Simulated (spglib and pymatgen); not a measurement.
# Nd2SbO2 in Pmmn

Space group Pmmn, origin choice 1 (No. 59); a = 4.072 Å, b = 13.839 Å, c = 7.869 Å, α = 90.00°, β = 90.00°, γ = 90.00°

```csv
atom,site,symmetry,x,y,z
Nd,4e,m..,0.5000,0.1622,0.1235
Nd,4e,m..,0.0000,0.3342,0.3736
Sb,2a,mm2,0.0000,0.0000,0.8438
Sb,2a,mm2,0.0000,0.0000,0.4066
O,4e,m..,0.0000,0.2514,0.6278
O,4e,m..,0.0000,0.2448,0.1222
```

Task: How many optical modes are there at Γ, of which symmetry, and which show in IR and Raman spectra?

Result: Point group mmm, 20 atoms in the primitive cell, 60 modes. Γ = 10Ag + 4B1g + 6B2g + 10B3g + 4Au + 10B1u + 10B2u + 6B3u. Acoustic: B1u + B2u + B3u. IR active: 9B1u + 9B2u + 5B3u. Raman active: 10Ag + 4B1g + 6B2g + 10B3g. Silent: 4Au. (Labels as in phonopy's character tables, standard setting.)

Structure: Materials Project mp-1105626, relaxed with DFT. Worked out with spglib and pymatgen to 0.01 Å.
